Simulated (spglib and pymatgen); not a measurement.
## CrAgSe2: a form to analyse

```cif
data_Ag3Cr3Se6
_chemical_formula_sum 'Cr3 Ag3 Se6'
_space_group_name_H-M_alt 'R3m :H'
_space_group_IT_number 160
_space_group_name_Hall 'R 3 -2"'
_cell_length_a 3.73508
_cell_length_b 3.73508
_cell_length_c 21.05236
_cell_angle_alpha 90.000
_cell_angle_beta 90.000
_cell_angle_gamma 120.000
loop_
_atom_site_label
_atom_site_type_symbol
_atom_site_symmetry_multiplicity
_atom_site_Wyckoff_symbol
_atom_site_fract_x
_atom_site_fract_y
_atom_site_fract_z
_atom_site_occupancy
Cr1 Cr 3 a 0.00000 0.00000 0.99988 1
Ag1 Ag 3 a 0.00000 0.00000 0.15082 1
Se1 Se 3 a 0.00000 0.00000 0.27089 1
Se2 Se 3 a 0.00000 0.00000 0.73420 1
```

Which lines does a powder of this crystal give with Ag Kα radiation (λ = 0.560885 Å)?

Simulated powder pattern, Ag Kα, λ = 0.560885 Å (kinematic, ideal powder, no thermal factors, no anomalous dispersion; the 30 strongest lines at most, above 1 %, up to 2θ = 30°):

```json
[
 {"2θ (°)": "4.58", "d (Å)": "7.017", "I/Imax (%)": "8.8", "hkl": "(0003)"},
 {"2θ (°)": "9.17", "d (Å)": "3.509", "I/Imax (%)": "9.1", "hkl": "(0006)"},
 {"2θ (°)": "10.06", "d (Å)": "3.197", "I/Imax (%)": "64", "hkl": "(1 0 -1 1)"},
 {"2θ (°)": "10.41", "d (Å)": "3.092", "I/Imax (%)": "91", "hkl": "(0 1 -1 2)"},
 {"2θ (°)": "11.68", "d (Å)": "2.756", "I/Imax (%)": "35", "hkl": "(1 0 -1 4)"},
 {"2θ (°)": "12.55", "d (Å)": "2.565", "I/Imax (%)": "30", "hkl": "(0 1 -1 5)"},
 {"2θ (°)": "13.77", "d (Å)": "2.339", "I/Imax (%)": "14", "hkl": "(0009)"},
 {"2θ (°)": "14.63", "d (Å)": "2.203", "I/Imax (%)": "100", "hkl": "(1 0 -1 7)"},
 {"2θ (°)": "15.79", "d (Å)": "2.041", "I/Imax (%)": "49", "hkl": "(0 1 -1 8)"},
 {"2θ (°)": "17.27", "d (Å)": "1.868", "I/Imax (%)": "85", "hkl": "(1 1 -2 0)"},
 {"2θ (°)": "18.29", "d (Å)": "1.764", "I/Imax (%)": "11", "hkl": "(1 0 -1 10)"},
 {"2θ (°)": "19.59", "d (Å)": "1.649", "I/Imax (%)": "6.8", "hkl": "(1 1 -2 6)"},
 {"2θ (°)": "19.61", "d (Å)": "1.647", "I/Imax (%)": "14", "hkl": "(0 1 -1 11)"},
 {"2θ (°)": "20.03", "d (Å)": "1.613", "I/Imax (%)": "9.3", "hkl": "(0 2 -2 1)"},
 {"2θ (°)": "20.21", "d (Å)": "1.599", "I/Imax (%)": "15", "hkl": "(2 0 -2 2)"},
 {"2θ (°)": "20.90", "d (Å)": "1.546", "I/Imax (%)": "6.8", "hkl": "(0 2 -2 4)"},
 {"2θ (°)": "21.41", "d (Å)": "1.510", "I/Imax (%)": "6.5", "hkl": "(2 0 -2 5)"},
 {"2θ (°)": "22.16", "d (Å)": "1.459", "I/Imax (%)": "22", "hkl": "(1 1 -2 9)"},
 {"2θ (°)": "22.71", "d (Å)": "1.424", "I/Imax (%)": "27", "hkl": "(0 2 -2 7)"},
 {"2θ (°)": "23.05", "d (Å)": "1.403", "I/Imax (%)": "6.9", "hkl": "(0 0 0 15)"},
 {"2θ (°)": "23.49", "d (Å)": "1.378", "I/Imax (%)": "15", "hkl": "(2 0 -2 8)"},
 {"2θ (°)": "23.74", "d (Å)": "1.364", "I/Imax (%)": "7.9", "hkl": "(0 1 -1 14)"},
 {"2θ (°)": "25.34", "d (Å)": "1.279", "I/Imax (%)": "12", "hkl": "(1 1 -2 12)"},
 {"2θ (°)": "26.57", "d (Å)": "1.221", "I/Imax (%)": "7.4", "hkl": "(2 1 -3 1)"},
 {"2θ (°)": "26.70", "d (Å)": "1.214", "I/Imax (%)": "13", "hkl": "(1 2 -3 2)"},
 {"2θ (°)": "27.64", "d (Å)": "1.174", "I/Imax (%)": "5.8", "hkl": "(1 2 -3 5)"},
 {"2θ (°)": "28.07", "d (Å)": "1.157", "I/Imax (%)": "8.5", "hkl": "(0 1 -1 17)"},
 {"2θ (°)": "28.67", "d (Å)": "1.133", "I/Imax (%)": "25", "hkl": "(2 1 -3 7)"},
 {"2θ (°)": "28.95", "d (Å)": "1.122", "I/Imax (%)": "20", "hkl": "(1 1 -2 15)"},
 {"2θ (°)": "29.30", "d (Å)": "1.109", "I/Imax (%)": "14", "hkl": "(1 2 -3 8)"}
]
```

Structure: Materials Project mp-3532, relaxed with DFT. (spglib and pymatgen; tolerance 0.01 Å.)
